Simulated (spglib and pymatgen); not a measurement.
```cif
data_Al3Lu3Pd3
_chemical_formula_sum 'Lu3 Al3 Pd3'
_space_group_name_H-M_alt 'P-62m'
_space_group_IT_number 189
_space_group_name_Hall 'P -6 -2'
_cell_length_a 7.27291
_cell_length_b 7.27291
_cell_length_c 3.70044
_cell_angle_alpha 90.000
_cell_angle_beta 90.000
_cell_angle_gamma 120.000
loop_
_atom_site_label
_atom_site_type_symbol
_atom_site_symmetry_multiplicity
_atom_site_Wyckoff_symbol
_atom_site_fract_x
_atom_site_fract_y
_atom_site_fract_z
_atom_site_occupancy
Lu1 Lu 3 f 0.00000 0.58821 0.00000 1
Al1 Al 3 g 0.75081 0.75081 0.50000 1
Pd1 Pd 1 a 0.00000 0.00000 0.00000 1
Pd2 Pd 2 d 0.33333 0.66667 0.50000 1
```

**Question.** Do the factor-group analysis of the Γ-point phonons.

**Answer.** Point group -6m2, 9 atoms in the primitive cell, 27 modes. Γ = 2A1' + 2A2' + 7E' + A1'' + 4A2'' + 2E''. Acoustic: E' + A2''. IR active: 6E' + 3A2''. Raman active: 2A1' + 6E' + 2E''. Silent: 2A2' + A1''. (Labels as in phonopy's character tables, standard setting.)

The structure is the DFT-relaxed one (GGA, GGA+U or r2SCAN) of Materials Project entry mp-973629. Worked out with spglib and pymatgen to 0.01 Å.
